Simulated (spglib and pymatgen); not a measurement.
```xyz
8
Lattice="7.1288 0.0000 0.0000 -3.5644 6.1737 0.0000 0.0000 0.0000 5.5267" Properties=species:S:1:pos:R:3 pbc="T T T"
Pm     0.0000     2.1649     1.3817
Pm     3.5644     4.0088     4.1451
Pm     5.2539     1.0825     4.1451
Pm    -1.6895     5.0912     1.3817
Pm     1.6895     5.0912     1.3817
Pm     1.8749     1.0825     4.1451
Cd     0.0000     4.1158     4.1451
Cd     3.5644     2.0579     1.3817
```

### Question
Determine the space group and list the independent atoms.

### Answer
Hexagonal, point group 6/mmm, Pearson symbol hP8; the primitive cell holds 8 atoms. Sites, in one of the equivalent choices of origin:

Space group P6₃/mmc (No. 194); a = b = 7.1288 Å, c = 5.5267 Å, α = β = 90.00°, γ = 120.00°

```
atom  site  symmetry       x       y       z
----  ----  --------  ------  ------  ------
Pm      6h       mm2  0.1753  0.3507  0.2500
Cd      2d      -6m2  0.6667  0.3333  0.2500
```

Coordinates from mp-1186498 of the Materials Project (computed, not measured). Analysis: spglib and pymatgen, 0.01 Å.
